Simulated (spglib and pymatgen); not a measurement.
**Lu5Ge3C: a form to analyse**

A powder of Lu$_{5}$Ge$_{3}$C is hexagonal.

Simulated powder pattern, Cu Kα, λ = 1.54184 Å (kinematic, ideal powder, no thermal factors, no anomalous dispersion; the 18 strongest lines at most, above 1 %, up to 2θ = 90°):

| 2θ (°) | I/Imax (%) |
|---|---|
| 21.58 | 11 |
| 28.44 | 10.0 |
| 31.13 | 40 |
| 33.23 | 45 |
| 35.98 | 65 |
| 36.27 | 100 |
| 37.84 | 18 |
| 46.41 | 12 |
| 53.20 | 22 |
| 55.60 | 30 |
| 58.84 | 11 |
| 59.38 | 20 |
| 59.64 | 17 |
| 69.28 | 11 |
| 70.19 | 11 |
| 72.83 | 20 |
| 75.61 | 12 |
| 88.47 | 14 |

**Question.** Assign Miller indices and find the cell.

**Answer.** Centring P, a = b = 8.2358 Å, c = 6.2773 Å, α = β = 90.00°, γ = 120.00°. Lines: 21.58° (1 1 -2 0), 28.44° (0002), 31.13° (1 0 -1 2), 33.23° (2 1 -3 0), 35.98° (1 1 -2 2), 36.27° (2 1 -3 1), 37.84° (3 0 -3 0), 46.41° (2 2 -4 1), 53.20° (2 2 -4 2), 55.60° (2 1 -3 3), 58.84° (0004), 59.38° (4 1 -5 0), 59.64° (4 0 -4 2), 69.28° (2 1 -3 4), 70.19° (3 3 -6 1), 72.83° (5 0 -5 2), 75.61° (3 3 -6 2), 88.47° (4 1 -5 4). The structure behind the pattern has space group P6₃/mcm (No. 193); the lines alone need not fix it.

The structure is the DFT-relaxed one (GGA, GGA+U or r2SCAN) of Materials Project entry mp-1105603. Analysis: spglib and pymatgen, 0.01 Å.
